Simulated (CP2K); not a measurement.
Consider methylenecyclopropane at its PBE geometry (Å).

```xyz
10

C     1.6156   -0.4898   -0.0326
C     0.3458   -0.1061   -0.0064
C    -1.0760   -0.4807   -0.0257
C    -0.6262    0.9954    0.0600
H     2.4275    0.2381    0.0084
H     1.8868   -1.5448   -0.0957
H    -1.5147   -0.9281    0.8679
H    -1.5175   -0.8209   -0.9641
H    -0.7720    1.6225   -0.8214
H    -0.7693    1.5144    1.0097
```

Method: CP2K XAS_TDP, all-electron GAPW, PBEh(45%), aug-cc-pVDZ, TDA, GW2X-corrected core level, no relativity.

Question: Where do the C K-edge lines lie, and how strong are they?

Leading lines: C1 287.26 eV, C2 286.97 eV and C3 290.73 eV. The leading line of an atom is its first one with 35 % of the strongest within 2.5 eV of its lowest line over the strength cut. Core ionisation energies at this level: C2 291.92, C3 292.10 and C1 291.87 eV.

The first six lines of each atom with a strength over 0.0015:

| atom | energy (eV) | states | strength, one atom | above the computed threshold |
| --- | --- | --- | --- | --- |
| C1 (bonded to C and 2 H) | 287.26 | 1 | 0.0461 |  |
|  | 290.14 | 1 | 0.0042 |  |
|  | 290.62 | 1 | 0.0172 |  |
|  | 291.01 | 1 | 0.0021 |  |
|  | 291.29 | 1 | 0.0052 |  |
|  | 291.51 | 1 | 0.0036 |  |
| C2 (bonded to 3 C) | 286.97 | 1 | 0.0529 |  |
|  | 290.79 | 1 | 0.0174 |  |
|  | 291.08 | 1 | 0.0017 |  |
|  | 291.26 | 1 | 0.0125 |  |
|  | 292.24 | 1 | 0.0090 | yes |
|  | 293.37 | 1 | 0.0026 | yes |
| C3 (bonded to 2 C and 2 H), 2 alike | 289.51 | 1 | 0.0044 |  |
|  | 290.20 | 1 | 0.0050 |  |
|  | 290.73 | 1 | 0.0178 |  |
|  | 291.30 | 1 | 0.0106 |  |
|  | 291.34 | 1 | 0.0018 |  |
|  | 291.64 | 1 | 0.0137 |  |

Lines are vertical, at one geometry, with no vibrational structure. GW2X ionisation energies and lines can be off by 1 to 2 eV either way, and a good line position may hide errors that cancel. These values hold no scalar relativity, about 0.1 eV for C 1s. Rydberg lines, and the discretised continuum above threshold, depend on the basis and the box.

The run (CP2K, core-level spectrum, PBEh(45%), all-electron, C4H6, 10 atoms, basis aug-cc-pVDZ) took 19 s on 2 threads of Arm Neoverse V2, shared host.

[Banner, clock and machine lines of the logs are left out without a mark of their own.]

[Logs are printed without paths, hosts, clocks, repeated set-up lines and the standing remarks that a program may print on its own settings, such as how far it seeks lower states.]

[Hosts, paths, dates, database ids (printed as entryN), source tags and the programs' standing remarks are cut or masked in the printed files.]
